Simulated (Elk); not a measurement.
```
CELL_PARAMETERS angstrom
      0.00000     2.71312     2.71312
      2.71312     0.00000     2.71312
      2.71312     2.71312     0.00000
ATOMIC_POSITIONS crystal
  Cu 0.00532 0.00532 0.00532
  Cl 0.25000 0.25000 0.25000
```

Computed with PBEsol, all-electron FP-LAPW, Elk's shipped species files, default APW+lo basis (Elk).

The set-up and first iterations of an Elk log for CuCl (R3m, 2 atoms in the cell):

```
│ Elk code version 10.2.4 │

All units are atomic (Hartree, Bohr, etc.)

│ Ground-state run starting from atomic densities │

Lattice vectors :
   0.000000000       5.127044295       5.127044295
   5.127044295       0.000000000       5.127044295
   5.127044295       5.127044295       0.000000000

Unit cell volume      :    269.5449528
Brillouin zone volume :   0.9202554559

Muffin-tin inner radius fraction :   0.1000000000E-01

Nuclei treated as point charges

Species :    1 (Cu)
 parameters loaded from : Cu.in
 name : copper
 nuclear charge    :   -29.00000000
 electronic charge :    29.00000000
 atomic mass :    115837.2717
 muffin-tin radius :    2.241216105
 number of radial points in muffin-tin :    497
 atomic positions (lattice), magnetic fields (Cartesian) :
   1 :   0.00000000  0.00000000  0.00000000    0.00000000  0.00000000  0.00000000

Species :    2 (Cl)
 parameters loaded from : Cl.in
 name : chlorine
   [... lines left out ...]

Muffin-tin radius times maximum |G+k| :    4.700000000
 using average radius
Maximum |G+k| for APW functions       :    2.188252983
Maximum (1/2)|G+k|²                   :    2.394225558
Maximum |G| for potential and density :    12.00000000
 potential will be trimmed for |G| > 2 gkmax
Constant for pseudocharge density :    7
Radial integration step length :    4

G-vector grid sizes :     28    28    28
Number of G-vectors :     7799

Maximum angular momentum used for
 APW functions                      :    8
 outer part of muffin-tin           :    6
 inner part of muffin-tin           :    1

Total nuclear charge    :   -46.00000000
Total core charge       :    22.00000000
Total valence charge    :    24.00000000
Total excess charge     :    0.000000000
Total electronic charge :    46.00000000

Effective Wigner radius, rₛ :    1.118394238

Number of empty states         :    8
Total number of valence states :   20
Total number of core states    :   22

Total number of local-orbitals :   22

Exchange-correlation functional :     22     0     0
 PBEsol, Phys. Rev. Lett. 100, 136406 (2008)
 gradient requirement :    1
 generalised gradient approximation (GGA)

Smearing type :    3
 Fermi-Dirac
Smearing width :   0.7349860000E-03
Effective electronic temperature (K) :    232.0902224

Mixing type :    3
 Broyden mixing, J. Phys. A: Math. Gen. 17, L317 (1984)

Kohn-Sham potential initialised from atomic data
│ Self-consistent loop started │
│ Loop number : 1 │
 total energy                :     -2109.20817258
│ Loop number : 2 │
 total energy                :     -2109.61800573
RMS change in Kohn-Sham potential (target) :   0.3541772264     (  0.1000000000E-05)
Absolute change in total energy (target)   :   0.4098331467     (  0.1000000000E-03)
│ Loop number : 3 │
 total energy                :     -2109.45497836
RMS change in Kohn-Sham potential (target) :   0.3536107080     (  0.1000000000E-05)
Absolute change in total energy (target)   :   0.6056908567E-01 (  0.1000000000E-03)
│ Loop number : 4 │
 total energy                :     -2110.51620001
RMS change in Kohn-Sham potential (target) :   0.2694147135     (  0.1000000000E-05)
Absolute change in total energy (target)   :    1.046079379     (  0.1000000000E-03)
│ Loop number : 5 │
 total energy                :     -2112.64572749
RMS change in Kohn-Sham potential (target) :   0.1197719832     (  0.1000000000E-05)
Absolute change in total energy (target)   :    2.391047324     (  0.1000000000E-03)
│ Loop number : 6 │
 total energy                :     -2114.12625700
RMS change in Kohn-Sham potential (target) :   0.3584711251E-01 (  0.1000000000E-05)
Absolute change in total energy (target)   :    2.078291345     (  0.1000000000E-03)
│ Loop number : 7 │
 total energy                :     -2114.96017731
RMS change in Kohn-Sham potential (target) :   0.1741577220E-01 (  0.1000000000E-05)
   [... lines left out ...]
```

**Question.** How does the run end?

**Answer.** The run ended unconverged after 100 iterations. It gives no final result for the task that was set. The log goes on:

```
 total energy                :     -2114.73296433
RMS change in Kohn-Sham potential (target) :   0.6268107989E-02 (  0.1000000000E-05)
   [... lines left out ...]
RMS change in Kohn-Sham potential (target) :   0.1875064817E-01 (  0.1000000000E-05)
Absolute change in total energy (target)   :    4.460333036     (  0.1000000000E-03)
│ Loop number : 98 │
 total energy                :     -2114.48891602
RMS change in Kohn-Sham potential (target) :   0.3922711217E-02 (  0.1000000000E-05)
Absolute change in total energy (target)   :   0.7276255099     (  0.1000000000E-03)
│ Loop number : 99 │
 total energy                :     -2114.70707255
RMS change in Kohn-Sham potential (target) :   0.1047711778E-01 (  0.1000000000E-05)
Absolute change in total energy (target)   :   0.3625015630E-01 (  0.1000000000E-03)
│ Loop number : 100 │
Reached self-consistent loops maximum

Energies :
 Fermi                       :     0.113718468786
 total energy                :     -2116.28953137

Density of states at Fermi energy :    1.101866445
 (states/Hartree/unit cell)

Estimated indirect band gap :   0.7899848684E-02
 from k-point      1 to k-point      1
Estimated direct band gap   :   0.7899848684E-02
 at k-point      1

Charges :
 core                        :    22.00000000
 valence                     :    24.00000000
 interstitial                :    3.165254816
 muffin-tins (core leakage)
  species :    1 (Cu)
   atom    1                 :    27.72275581     (  0.4148720640E-03)
  species :    2 (Cl)
   atom    1                 :    15.11198938     (  0.4468750022E-04)
 total in muffin-tins        :    42.83474518
 total calculated charge     :    45.99181417
 total charge                :    46.00000000
 error                       :   0.8185830023E-02

│ Self-consistent loop stopped │
```

The starting cell has typed, rounded lattice constants, without a prior relaxation at this level. Its lattice was rescaled by up to half a per cent. One atom was moved a little off its site on purpose. Values depend on the basis (sphere radii, cutoffs, local orbitals), which need not be converged.

The run was DFT, PBEsol, all-electron FP-LAPW, Elk's shipped species files, default APW+lo basis. Main settings of its input:

- xctype: 22
- rgkmax: 4.7
- swidth: 0.000734986 Ha
- ngridk: 3 3 3
- maxscl: 100
